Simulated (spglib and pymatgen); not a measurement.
**Hg3(SeCl)2 structure problem**

```
CELL_PARAMETERS angstrom
     -4.60955     4.60955     4.60955
      4.60955    -4.60955     4.60955
      4.60955     4.60955    -4.60955
ATOMIC_POSITIONS crystal
  Hg 0.94463 0.19463 0.75000
  Hg 0.55537 0.30537 0.25000
  Hg 0.75000 0.94463 0.19463
  Hg 0.25000 0.55537 0.30537
  Hg 0.19463 0.75000 0.94463
  Hg 0.30537 0.25000 0.55537
  Se 0.50000 0.00000 0.95504
  Se 0.54496 0.54496 0.54496
  Se 0.00000 0.95504 0.50000
  Se 0.95504 0.50000 0.00000
  Cl 0.50000 0.00000 0.47146
  Cl 0.02854 0.02854 0.02854
  Cl 0.00000 0.47146 0.50000
  Cl 0.47146 0.50000 0.00000
```

Task: Give the reciprocal lattice vectors (with 2π) and the volume of the Brillouin zone.

Result: rows in 1/Å:
```
0.0000  0.6815  0.6815
0.6815  0.0000  0.6815
0.6815  0.6815  0.0000
```

Zone volume 0.6331 Å⁻³.

Task: Reduce the Γ-centred 4×4×4 Monkhorst–Pack mesh by symmetry and time reversal: how many points are left?

Result: 8 of 64.

The structure is the DFT-relaxed one (GGA, GGA+U or r2SCAN) of Materials Project entry mp-27851. (spglib and pymatgen; tolerance 0.01 Å.)
